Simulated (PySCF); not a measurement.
Gas-phase reaction: 6 CH3SiH2 + C3H6 (propylene) ⇌ 3 (CH3)2SiH2 + 3 H2CSiH2

Energies from PySCF, thermal terms from the rigid-rotor harmonic-oscillator model, ideal gas at 1 bar. † marks an energy on the PBE0/def2-TZVP geometry and frequencies; other levels use their own. CCSD(T) freezes the core. 6-31G* has spherical d functions here. Open shells (unrestricted): CH3SiH2 (multiplicity 2); the rest are closed-shell singlets. CH3SiH2, H2CSiH2: computed as isolated molecules; such fragments, hydroxides, amides, oligomers or adducts are transient or little studied in the gas. CCSD(T) isn't extrapolated to the basis-set limit; its ΔH°(298 K) is -483.6 kJ in def2-SVP and -542.8 kJ in def2-TZVPP. The harmonic model lacks anharmonicity and excited electronic states, which grow with temperature; levels with a mode under 35 cm⁻¹ are left out. Internal rotation in CH3SiH2, C3H6 (propylene), (CH3)2SiH2 is treated as a harmonic vibration of one conformer, which makes the entropy rough.

ΔH° and ΔS° at 298 K: CCSD(T)/def2-SVP† -484 kJ, -245 J/K; HF/6-31G* -229 kJ, -248 J/K; PBE/def2-TZVP† -487 kJ, -245 J/K.

### Question
With the heat capacities included, give log10 K (1 bar) at 500, 1200, 1400, 1800, 2000 K from CCSD(T)/def2-SVP†, HF/6-31G*, PBE/def2-TZVP†.

### Answer
```
T (K)  CCSD(T)/def2-SVP†  HF/6-31G*  PBE/def2-TZVP†
-----  -----------------  ---------  --------------
500                 37.8       11.0            38.1
1200                 8.8       -2.5             8.9
1400                 5.9       -3.8             6.0
1800                 2.1       -5.5             2.2
2000                 0.7       -6.1             0.8
```
